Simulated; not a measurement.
Input file for the program: R-B2PLYP/def2-TZVPP on C3H6OSi (SMILES C1=CO[SiH2]C1).

Input for the program:
```yaml
crystal:
  periodic: [false, false, false]
  atoms:
    - {symbol: C, position_ang: [1.04607410, -0.66039991, -0.07658082]}
    - {symbol: C, position_ang: [1.31322886, 0.61877373, -0.33513470]}
    - {symbol: O, position_ang: [0.28856875, 1.53937118, -0.30509894]}
    - {symbol: Si, position_ang: [-1.15175530, 0.74674137, 0.08096950]}
    - {symbol: C, position_ang: [-0.40307453, -0.98343894, 0.23382505]}
    - {symbol: H, position_ang: [1.81847865, -1.41647241, -0.08874668]}
    - {symbol: H, position_ang: [2.27932144, 1.04013754, -0.57574485]}
    - {symbol: H, position_ang: [-1.71428923, 1.30931511, 1.32824104]}
    - {symbol: H, position_ang: [-2.12963610, 0.92259691, -1.01513683]}
    - {symbol: H, position_ang: [-0.52213619, -1.41744113, 1.22987424]}
    - {symbol: H, position_ang: [-0.82478048, -1.69918345, -0.47646703]}
basis:
  gaussian:
    orbitals: def2-TZVPP
hamiltonian:
  xc: {name: B2PLYP}
magnetization: {spin_polarized: false}
correlation: {electrons: outside_noble_gas}
scf: {lower_state_search: off}
```

The head of its log:

```
WARN dft: RAYON_NUM_THREADS=4 ignored (pool sized by the plan → 4); use --threads N
Functional definition: B2PLYP
these checks for a lower state are left out or cut short: stability, starts, cluster_reference, orbital_swaps, neighbouring_geometries, increment
integrals: 0.63 GiB planned
1480 factors; integrals over basis functions are off by at most 8.6e-4 eV
mean field: 1.39 GiB planned
mean field evaluation 1: about -13115.3279 eV, gradient 5.2e1 eV
mean field evaluation 2: about -13115.5163 eV, gradient 5.2e1 eV
mean field evaluation 4: about -13121.0787 eV, gradient 4.9e0 eV
mean field evaluation 8: about -13121.1292 eV, gradient 7.0e-1 eV
mean field evaluation 16: about -13121.1300 eV, gradient 4.9e-4 eV
mean field -13121.13001421 eV, -482.1926342007 hartree, gradient 2.8e-6 eV, S^2 0.000000; 0 other end points of the search recorded, 0 dependent functions left out
9 core orbitals not correlated
reference -13121.13018546 eV, -482.1926404940 hartree; 14, 14 occupied and 227, 227 virtual orbitals, 1480 factors
```

Problem. What total energy does the run end on?

Solution. -482.4681 hartree.
